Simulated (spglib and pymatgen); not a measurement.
PmGe₃: one structure

A powder of PmGe₃ is hexagonal.

Simulated powder pattern, Fe Kα, λ = 1.93735 Å (kinematic, ideal powder, no thermal factors, no anomalous dispersion; the 18 strongest lines at most, above 1 %, up to 2θ = 90°):

```tsv
2θ (°)	I/Imax (%)
30.54	23
36.45	7.9
42.34	24
45.09	29
48.26	100
57.07	7.4
59.31	4.1
63.57	15
70.14	5.0
74.15	2.1
75.55	6.7
77.43	14
85.47	6.5
85.55	21
```

Q: Index the lines and give the lattice centring and cell parameters.

A: Centring P, a = b = 6.1951 Å, c = 5.0526 Å, α = β = 90.00°, γ = 120.00°. Lines: 30.54° (1 0 -1 1), 36.45° (1 1 -2 0), 42.34° (2 0 -2 0), 45.09° (0002), 48.26° (2 0 -2 1), 57.07° (2 1 -3 0), 59.31° (1 1 -2 2), 63.57° (2 0 -2 2), 70.14° (3 0 -3 1), 74.15° (1 0 -1 3), 75.55° (2 1 -3 2), 77.43° (2 2 -4 0), 85.47° (3 1 -4 1), 85.55° (2 0 -2 3). The structure behind the pattern has space group P6₃/mmc (No. 194); the lines alone need not fix it.

Coordinates from mp-1186581 of the Materials Project (computed, not measured). Analysis: spglib and pymatgen, 0.01 Å.
